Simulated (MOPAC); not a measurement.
MOPAC input (PM7):

```
PM7 PRECISE GNORM=0.05 LET XYZ GEO-OK AUX(PRECISION=9) THREADS=1
C2H2ClF3

C    -0.74683800 1   -0.53630000 1   -0.36925800 1
C     0.72524700 1   -0.23913100 1   -0.16123600 1
F     1.08082500 1    0.95417200 1   -0.65747400 1
F     1.45009300 1   -1.18144500 1   -0.80347800 1
F     1.07505300 1   -0.27012900 1    1.13233800 1
Cl   -1.78840800 1    0.65674800 1    0.44347400 1
H    -0.96299800 1   -1.52088400 1    0.03624000 1
H    -0.95825400 1   -0.51463100 1   -1.43480700 1
```

From the output:

```
                                                       MOPAC v23.2.5 Linux

          FINAL HEAT OF FORMATION =       -175.90448 KCAL/MOL =    -735.98436 KJ/MOL

          COSMO AREA              =        116.86 SQUARE ANGSTROMS
          COSMO VOLUME            =        105.03 CUBIC ANGSTROMS

          GRADIENT NORM           =          0.03647          =       0.01289 PER ATOM
          IONIZATION POTENTIAL    =         11.557737 EV
          HOMO LUMO ENERGIES (EV) =        -11.558 -0.214
          NO. OF FILLED LEVELS    =         19
          MOLECULAR WEIGHT        =        118.4860         POINT GROUP:  Cs

          MOLECULAR DIMENSIONS (Angstroms)

            Atom       Atom       Distance
           Cl     6    F     4     3.88037
            H     7    F     3     3.24229
            H     8    F     5     3.11804

          SCF CALCULATIONS        =         24

   ATOM   CHEMICAL          X               Y               Z
  NUMBER   SYMBOL      (ANGSTROMS)     (ANGSTROMS)     (ANGSTROMS)

     1       C         -0.78909054  *  -0.56624328  *  -0.38891535  *
     2       C          0.68753132  *  -0.25797707  *  -0.17404889  *
     3       F          1.06234867  *   0.93208910  *  -0.63711492  *
     4       F          1.49946391  *  -1.12999428  *  -0.77145858  *
     5       F          1.05842638  *  -0.26443838  *   1.10407652  *
     6      Cl         -1.71349380  *   0.66979599  *   0.45121223  *
     7       H         -1.07798605  *  -1.55388000  *   0.02276005  *
     8       H         -1.07346073  *  -0.54280580  *  -1.45983799  *

                             CARTESIAN COORDINATES

   1    C       -0.789090545    -0.566243276    -0.388915355
   2    C        0.687531317    -0.257977065    -0.174048890
   3    F        1.062348673     0.932089103    -0.637114925
   4    F        1.499463908    -1.129994282    -0.771458580
   5    F        1.058426375    -0.264438382     1.104076522
   6   Cl       -1.713493797     0.669795987     0.451212233
   7    H       -1.077986048    -1.553880001     0.022760051
   8    H       -1.073460733    -0.542805799    -1.459837989

           Empirical Formula: C2 H2 F3 Cl  =     8 atoms

      MOLECULAR POINT GROUP   :   Cs

                  EIGENVALUES
 -42.35378 -41.88835 -41.87614 -28.89573 -25.23607 -22.55078 -19.60244 -19.50635
 -18.81444 -16.95141 -16.94089 -16.62036 -16.04377 -15.80936 -15.40737 -14.93070
 -14.47353 -11.64126 -11.55774  -0.21380   1.07395   1.99727   2.15602   2.38982
   3.87547   4.39239  68.78690  68.85583  68.86184  69.26422  69.26629

              NET ATOMIC CHARGES AND DIPOLE CONTRIBUTIONS

  ATOM NO.   TYPE          CHARGE      No. of ELECS.   s-Pop       p-Pop       d-Pop
    1          C          -0.297235        4.2972     1.11070     3.18653
    2          C           0.526027        3.4740     1.15302     2.32096
    3          F          -0.183725        7.1837     1.96777     5.21595
    4          F          -0.195482        7.1955     1.96839     5.22709
    5          F          -0.183854        7.1839     1.96778     5.21608
    6         Cl          -0.055192        7.0552     1.98474     5.06300     0.00745
    7          H           0.194736        0.8053     0.80526
    8          H           0.194726        0.8053     0.80527
 DIPOLE           X         Y         Z       TOTAL
 POINT-CHG.    -1.974    -1.510    -1.037     2.693
 HYBRID         0.426    -0.041    -0.026     0.429
 SUM           -1.549    -1.551    -1.063     2.436

          ATOMIC ORBITAL ELECTRON POPULATIONS

     Atom    s        px        py        pz      x^2-y^2     xz        z^2       yz        xy
    1  C   1.11070   0.96763   1.07079   1.14811
    2  C   1.15302   0.84774   0.73740   0.73582
    3  F   1.96777   1.92085   1.41030   1.88480
    4  F   1.96839   1.71952   1.67546   1.83210
    5  F   1.96778   1.92206   1.96983   1.32419
    6 Cl   1.98474   1.73430   1.54197   1.78673   0.00193   0.00132   0.00098   0.00133   0.00190
    7  H   0.80526
    8  H   0.80527

 **********************
 *                    *
 * JOB ENDED NORMALLY *
 *                    *
 **********************

 == MOPAC DONE ==
```

The geometry given is a B3LYP-D3(BJ)/def2-TZVP minimum.
